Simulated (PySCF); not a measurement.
Gas-phase reaction: 2 (CH₃)₃Si + CH₃SiH = (CH₃)₃SiH + 2 vinylsilane

Energies from PySCF, thermal terms from the rigid-rotor harmonic-oscillator model, ideal gas at 1 bar. † marks an energy on the PBE0/def2-TZVP geometry and frequencies. MP2 freezes the core. Open shells (unrestricted): (CH₃)₃Si (multiplicity 2); the rest are closed-shell singlets. (CH₃)₃Si, CH₃SiH: computed as isolated molecules; such fragments, hydroxides, amides, oligomers or adducts are transient or little studied in the gas. MP2 isn't extrapolated to the basis-set limit; its ΔH°(298 K) is -222.6 kJ in def2-SVP and -221.0 kJ in def2-TZVPP. The harmonic model lacks anharmonicity and excited electronic states, which grow with temperature; levels with a mode under 35 cm⁻¹ are left out. Internal rotation in (CH₃)₃Si, CH₃SiH, (CH₃)₃SiH, vinylsilane is treated as a harmonic vibration of one conformer, which makes the entropy rough.

ΔH° and ΔS° at 298 K: BLYP/def2-TZVP† -226 kJ, -32 J/K; HF/def2-TZVP† -200 kJ, -32 J/K; M06-2X/def2-TZVP† -196 kJ, -32 J/K; MP2/def2-SVP† -223 kJ, -32 J/K; MP2/def2-TZVPP† -221 kJ, -32 J/K.

**Question.** With the heat capacities included, give log10 K (1 bar) at 500, 1200, 1600, 1800, 2000 K from BLYP/def2-TZVP†, HF/def2-TZVP†, M06-2X/def2-TZVP†, MP2/def2-SVP†, MP2/def2-TZVPP†.

**Answer.** 
```tsv
T (K)	BLYP/def2-TZVP†	HF/def2-TZVP†	M06-2X/def2-TZVP†	MP2/def2-SVP†	MP2/def2-TZVPP†
500	21.9	19.1	18.7	21.5	21.4
1200	8.1	7.0	6.8	8.0	7.9
1600	5.7	4.9	4.7	5.6	5.6
1800	4.9	4.2	4.1	4.8	4.8
2000	4.3	3.6	3.5	4.2	4.2
```
